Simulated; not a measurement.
Input (RI-MP2/def2-TZVPPD):
A basis named .json is the Basis Set Exchange file of that set.

Input for the program:
```yaml
crystal:
  periodic: [false, false, false]
  atoms:
    - {symbol: Bi, position_ang: [0.18917838, 0.11713420, -0.42168180]}
    - {symbol: Cl, position_ang: [0.61899321, -1.96641445, 1.04748362]}
    - {symbol: Cl, position_ang: [-1.54262884, 1.39452393, 1.01131577]}
basis:
  gaussian:
    orbitals: def2-TZVPPD.json
    fitting: {mean_field: def2-universal-jkfit, correlation: def2-TZVPPD-RIFIT.json}
total_charge: -1
magnetization: {spin_polarized: false}
correlation: {method: mp2, electrons: outside_noble_gas}
```

End of the output:

```
integrals: 0.11 GiB planned
507 factors; integrals over basis functions are off by at most 1.4e0 eV
478 factors; integrals over basis functions are off by at most 7.9e-1 eV
mean field: 0.49 GiB planned
mean field evaluation 1: about -30821.9559 eV, gradient 1.7e1 eV
mean field evaluation 2: about -30822.5334 eV, gradient 1.1e1 eV
mean field evaluation 4: about -30822.7281 eV, gradient 6.0e-1 eV
mean field evaluation 8: about -30811.3838 eV, gradient 2.4e1 eV
mean field evaluation 16: about -30818.3464 eV, gradient 1.4e0 eV
mean field -30822.73034548 eV, -1132.7144477995 hartree, gradient 1.8e-6 eV, S^2 0.000000; 3 other end points of the search recorded, 0 dependent functions left out; unrestricted orbitals would lower it
19 core orbitals not correlated
reference -30822.73034548 eV, -1132.7144477995 hartree; 10, 10 occupied and 129, 129 virtual orbitals, 478 factors
second order -13.25928848 eV of doubles, -0.00000000 eV of singles
Total energy: -30835.98963396 eV, -1133.2017176636 hartree
```
